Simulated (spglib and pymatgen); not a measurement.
```cif
data_Ba6N2Na2
_chemical_formula_sum 'Na2 Ba6 N2'
_space_group_name_H-M_alt 'P63/mmc'
_space_group_IT_number 194
_space_group_name_Hall '-P 6c 2c'
_cell_length_a 8.54339
_cell_length_b 8.54339
_cell_length_c 6.98640
_cell_angle_alpha 90.000
_cell_angle_beta 90.000
_cell_angle_gamma 120.000
loop_
_atom_site_label
_atom_site_type_symbol
_atom_site_symmetry_multiplicity
_atom_site_Wyckoff_symbol
_atom_site_fract_x
_atom_site_fract_y
_atom_site_fract_z
_atom_site_occupancy
Na1 Na 2 c 0.33333 0.66667 0.25000 1
Ba1 Ba 6 h 0.28662 0.14331 0.25000 1
N1 N 2 a 0.00000 0.00000 0.00000 1
```

### Question
How many optical modes are there at Γ, of which symmetry, and which show in IR and Raman spectra?

### Answer
Point group 6/mmm, 10 atoms in the primitive cell, 30 modes. Γ = A1g + A2g + 2B1g + E1g + 3E2g + 3A2u + B1u + 2B2u + 4E1u + 2E2u. Acoustic: A2u + E1u. IR active: 2A2u + 3E1u. Raman active: A1g + E1g + 3E2g. Silent: A2g + 2B1g + B1u + 2B2u + 2E2u. (Labels as in phonopy's character tables, standard setting.)

Structure: Materials Project mp-8868, relaxed with DFT. By spglib and pymatgen, symprec 0.01 Å.
